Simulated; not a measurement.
## What each level gives and costs: ScCuSe2 (C2/m, 8 atoms in the cell)

Cell: a = 7.2291 Å, b = 7.2291 Å, c = 6.5616 Å, α = 116.25°, β = 116.25°, γ = 30.54°.

Program: an electronic-structure code, default PAW files; each row names its functional.

Base settings: basis.ecutwfc = 420 eV; kpoints.mp_grid.grid = 3 3 2; hamiltonian.xc = hse06; hamiltonian.pseudopotentials = {kind: paw}, with the files named one by one; scf.occupations.method = fixed.

Differences are taken from HSE06, a reference of convenience: it is no measurement, and no ranking of the functionals follows. Where a row names another cutoff or potentials, its difference holds that change too.

Core times come from one kind of shared machine and are given to one figure; runs under 30 s give none.

The starting cell comes from a database of computed structures (which also holds hypothetical and non-ambient phases and stackings), without a prior relaxation at this level. Its lattice was rescaled by a random factor within 2.5 % of one. In the base run, with a pressure of about 7 GPa the cell is away from its equilibrium volume at this level. The program's pressure includes its estimate of the finite-basis (Pulay) stress. Another mesh or the band path of this cell gives a smaller gap, so this value is not converged in the mesh.

```csv
level,gap on the mesh less reference (eV),pressure less reference (GPa),largest difference in the force on any atom (eV/Å),core time / reference (rough)
"PBEsol (hamiltonian.pseudopotentials: {kind: paw}, with the files named one by one → {kind: paw} (the program's default PAW files))",-0.942,-3.71,0.257,–
PBE0,0.679,-0.07,0.011,1
HSE06,0.000,0.00,0.000,1
```

Keys are those of the program.
